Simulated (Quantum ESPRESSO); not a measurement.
## Habitual settings against a tight run: SrMg (P1, 2 atoms in the cell)

Self-consistent single point.

```
SrMg
1.0
    4.19032     0.00000     0.00000
    0.00000     4.19032     0.00000
    0.00000     0.00000     4.19032
Sr Mg
1 1
Direct
  0.50146   0.51023   0.49115
  0.99854   0.98977   0.00885
```

Level of theory: PBEsol, SSSP 1.1.2 efficiency (PBE) pseudopotentials (plane waves; Quantum ESPRESSO).

Base settings: ecutwfc = 40 Ry; ecutrho = 320 Ry; occupations = smearing; smearing = marzari-vanderbilt; degauss = 0.0147 Ry; input_dft = pbesol; potentials = {Sr: Sr_pbe_v1.uspp.F.UPF, Mg: Mg.pbe-n-kjpaw_psl.0.3.0.UPF}; K_POINTS = automatic 6 6 6 0 0 0; conv_thr = 1e-11 Ry; mixing_beta = 0.4.

Tight run (finer mesh or higher cutoff; not a proven limit): ecutwfc: 40 Ry → 56 Ry; ecutrho: 320 Ry → 448 Ry; conv_thr: 1e-11 Ry → 7.3e-11 Ry; K_POINTS: automatic 6 6 6 0 0 0 → automatic 9 9 9 0 0 0. It gave Fermi level (on the code's own zero) 4.75 eV; pressure -0.79 GPa; largest force (vector length) 0.209 eV/Å.

Quick runs, as changes from the base:
- A: the base itself
- B: ecutwfc: 40 Ry → 24 Ry; ecutrho: 320 Ry → 192 Ry; smearing: marzari-vanderbilt → gaussian; degauss: 0.0147 Ry → 0.036749 Ry
- C: smearing: marzari-vanderbilt → gaussian; degauss: 0.0147 Ry → 0.019992 Ry; K_POINTS: automatic 6 6 6 0 0 0 → automatic 4 4 4 0 0 0
- D: ecutwfc: 40 Ry → 24 Ry; ecutrho: 320 Ry → 192 Ry; K_POINTS: automatic 6 6 6 0 0 0 → automatic 1 1 1 0 0 0
- E: ecutwfc: 40 Ry → 28 Ry; ecutrho: 320 Ry → 140 Ry; degauss: 0.0147 Ry → 0.036749 Ry; input_dft: pbesol → default; pseudopotentials: {Sr: Sr_pbe_v1.uspp.F.UPF, Mg: Mg.pbe-n-kjpaw_psl.0.3.0.UPF} → {Sr: sr_lda_v1.uspp.F.UPF, Mg: mg_lda_v1.4.uspp.F.UPF}; K_POINTS: automatic 6 6 6 0 0 0 → automatic 8 8 8 0 0 0 [LDA (PZ)]
- F: ecutwfc: 40 Ry → 32 Ry; ecutrho: 320 Ry → 160 Ry; degauss: 0.0147 Ry → 0.019992 Ry; input_dft: pbesol → default; conv_thr: 1e-11 Ry → 7.3e-05 Ry; pseudopotentials: {Sr: Sr_pbe_v1.uspp.F.UPF, Mg: Mg.pbe-n-kjpaw_psl.0.3.0.UPF} → {Sr: sr_lda_v1.uspp.F.UPF, Mg: mg_lda_v1.4.uspp.F.UPF} [LDA (PZ)]

Energies are extrapolated to zero smearing width, which holds to low order in the width alone (under cold and Methfessel-Paxton smearing the free energy itself is taken).

Dashes: time of B, C, D, F, under 30 s; energy of E, F, another energy zero.

† marks runs with another functional, U, potentials or spin treatment: their distance from the tight run is not a convergence error alone.

The count of work is k-points × plane waves × bands × iterations; it is no time. Core times come from one kind of shared machine and are given to one figure; runs under 30 s give none.

The starting cell comes from a database of computed structures (which also holds hypothetical and non-ambient phases and stackings), without a prior relaxation at this level. Its atoms were displaced at random from the sites of space group no. 221.

```tsv
run	energy less tight (meV/atom)	pressure less tight (GPa)	largest miss in a force vector (eV/Å)	count of work / tight	core time / tight (rough)
A	2.4	-0.02	0.002	0.21	0.2
B	3.3	0.07	0.002	0.088	–
C	54.8	0.16	0.019	0.061	–
D	-72.4	-6.76	0.288	0.00095	–
E†	–	-6.35	0.021	0.35	0.3
F†	–	-2.81	0.046	0.076	–
```

Among the runs at the tight run's level, the energy misses run from 2.4 to 72.4 meV/atom.
